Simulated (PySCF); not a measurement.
Gas-phase reaction: 3 B2O + 2 NF3 + 5 O ⇌ 2 B3O3F3 + 2 NO

Method: PySCF energies plus ideal-gas RRHO corrections (1 bar). The comparison is the NASA 1993 polynomial table, which mixes measured and estimated data. After a fit of one offset per element over all species, the range-separated, M06-2X, PBE0/def2-QZVP and CCSD(T)/def2-TZVPP enthalpies, where run, lie to one side of the table for B2O (+77 kJ/mol), NF3 (-20 kJ/mol), B3O3F3 (-22 kJ/mol): a fault of the table's entry, another state or a shared error of the levels is possible; this was not checked at source. S°(298 K) at PBE0/def2-TZVP differs from the NASA 1993 table for B2O (+19 J/mol/K); whether the harmonic model or the table's entry is off was not settled. † marks an energy on the PBE0/def2-TZVP geometry and frequencies; other levels use their own. MP2 freezes the core. 6-31G* has spherical d functions here. Open shells (unrestricted): O (multiplicity 3, electronic degeneracy 9), NO (multiplicity 2, electronic degeneracy 4); the rest are closed-shell singlets. Spin-orbit splitting is ignored; it lowers the true energy and changes the entropy of O, NO. For this reaction the table lies outside the span of B3LYP, M06-2X, MP2, PBE0, r2SCAN, ωB97M-V, ωB97X-V in their largest bases here; which side is off was not settled. MP2 isn't extrapolated to the basis-set limit; its ΔH°(298 K) is -6336.2 kJ in def2-SVP and -6295.5 kJ in def2-TZVPP. The harmonic model lacks anharmonicity and excited electronic states, which grow with temperature; levels with a mode under 35 cm⁻¹ are left out. Strong static correlation: B2O. Soft modes under 120 cm⁻¹ make the harmonic entropy rough for B2O. The table's entry may be an old estimate for B2O, B3O3F3 (not checked at source).

log10 K (1 bar standard state):

| T (K) | table | HF/6-31G* | M06-2X/def2-TZVP† | MP2/def2-SVP† | MP2/def2-TZVPP† |
|---|---|---|---|---|---|
| 500 | 560.5 | 490.1 | 593.8 | 611.3 | 607.1 |
| 800 | 332.3 | 287.5 | 351.6 | 362.6 | 359.9 |
| 1200 | 205.7 | 174.9 | 217.0 | 224.3 | 222.5 |
| 1600 | 142.4 | 118.7 | 149.7 | 155.2 | 153.9 |
| 1800 | 121.4 | 99.9 | 127.3 | 132.2 | 131.0 |
Ten kJ in ΔG° is worth 1.04 decades in K at 500 K and 0.29 at 1800 K.
